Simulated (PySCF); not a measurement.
Gas-phase reaction: InCl₃ ⇌ InCl₂ + Cl

Computed with PySCF (xtb for GFN2) and rigid-rotor harmonic-oscillator thermochemistry at 1 bar. † marks an energy on the PBE0/def2-TZVP geometry and frequencies; other levels use their own. MP2 freezes the core. Open shells (unrestricted): InCl₂ (multiplicity 2), Cl (multiplicity 2, electronic degeneracy 6); the rest are closed-shell singlets. GFN2 has no spin-polarisation term. Spin-orbit splitting is ignored; it lowers the true energy and changes the entropy of Cl. B3LYP is the form with VWN-RPA correlation. In: scalar-relativistic def2 core potential, no spin-orbit coupling. InCl₂: computed as isolated molecules; such fragments, hydroxides, amides, oligomers or adducts are transient or little studied in the gas. MP2 isn't extrapolated to the basis-set limit; its ΔH°(298 K) is 355.1 kJ in def2-SVP and 374.5 kJ in def2-TZVPP. The harmonic model lacks anharmonicity and excited electronic states, which grow with temperature; levels with a mode under 35 cm⁻¹ are left out. Soft modes under 120 cm⁻¹ make the harmonic entropy rough for InCl₃, InCl₂.

```
level             ΔE electronic, kJ  ΔH°(298 K), kJ  ΔS°(298 K), J/K  ΔG°(1800 K), kJ
----------------  -----------------  --------------  ---------------  ---------------
B3LYP/def2-TZVP†                328             326              141               77
GFN2-xTB                        319             317              140               70
HF/def2-TZVP†                   265             263              141               13
MP2/def2-SVP†                   357             355              141              106
MP2/def2-TZVPP†                 377             374              141              125
PBE/def2-SVP                    346             343              141               94
PBE0/def2-QZVP†                 352             349              141              100
PBE0/def2-TZVP                  352             349              141              100
LDA/def2-TZVP†                  404             402              141              152
```
ΔH° is lowest at HF/def2-TZVP† and highest at LDA/def2-TZVP†. No reference value is set beside these.
